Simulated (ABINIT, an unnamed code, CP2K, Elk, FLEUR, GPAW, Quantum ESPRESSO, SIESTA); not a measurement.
Code comparison for LiBr (Fm-3m, 2 atoms in the cell)

Self-consistent single point.

```
LiBr
1.0
    0.00000     2.75000     2.75000
    2.75000     0.00000     2.75000
    2.75000     2.75000     0.00000
Li Br
1 1
Direct
  0.00000   0.00000   0.00000
  0.50000   0.50000   0.50000
```

Shared settings, as the unnamed code writes them: kpoints.mp_grid.grid = 10 10 10; scf.occupations.method = fermi_dirac; scf.occupations.width = 0.0037 Ry. Potentials and cutoffs stand in the table.

| code | model | pressure (GPa) | gap on the mesh (eV) | cutoff |
|---|---|---|---|---|
| CP2K | LDA (Pade form), GPW, DZVP-MOLOPT-PBE-GTH basis, GTH-PBE potentials (POTENTIAL_UZH) | -1.97 | 4.508 | grid 400 Ry |
| Elk | LDA (PW92), all-electron FP-LAPW, Elk's shipped species files, default APW+lo basis | – | 4.656 | default |
| unnamed code | LDA (PW92), default PAW files made with PBE | -2.80 | 4.641 | 30.9 Ry |
| FLEUR | LDA (Perdew-Zunger), all-electron FLAPW (FLEUR), scalar-relativistic valence | – | 4.823 | Kmax 4.7 1/bohr |
| ABINIT | LDA (PW92), PAW (JTH v2.0 LDA PAW) | -2.96 | 4.633 | 40 Ry |
| Quantum ESPRESSO | LDA (PZ), GBRV 1.5 ultrasoft (LDA) pseudopotentials | -2.81 | 4.639 | 40 Ry |
| SIESTA | LDA PW92, numerical atomic orbitals DZP, PseudoDojo LDA standard norm-conserving potentials (rewritten from UPF to PSML) | -2.60 | 4.924 | grid 300 Ry |
| GPAW | LDA (Perdew-Wang 92), GPAW PAW datasets LDA (gpaw-data 1.0.1) | -2.55 | 4.644 | 550 eV |

A dash marks a value that a program does not give, or that is left out as unsure.

Gaps are read on the mesh.

The spread over the programs that give each value: pressure within 0.99 GPa; gap on the mesh within 0.416 eV.

CP2K and SIESTA use small atom-centred bases, whose incompleteness enters pressures, forces and empty levels differently from a plane-wave cutoff. Elk and FLEUR treat all electrons, but the usual bases taken here (sphere radii, linearisation, local orbitals, empty states) were not tested for convergence, so the values are no reference for the others. The unnamed code's pressure is given at a fixed set of plane waves, as the other plane-wave codes print theirs. The same LDA comes in different parametrisations, which differ slightly. In the gap, CP2K (by 0.132), FLEUR (by 0.184) and SIESTA (by 0.285) lie more than 0.12 eV from the median of the plane-wave programs.

The starting cell has typed, rounded lattice constants, without a prior relaxation at this level.

Keys are those of the unnamed code.
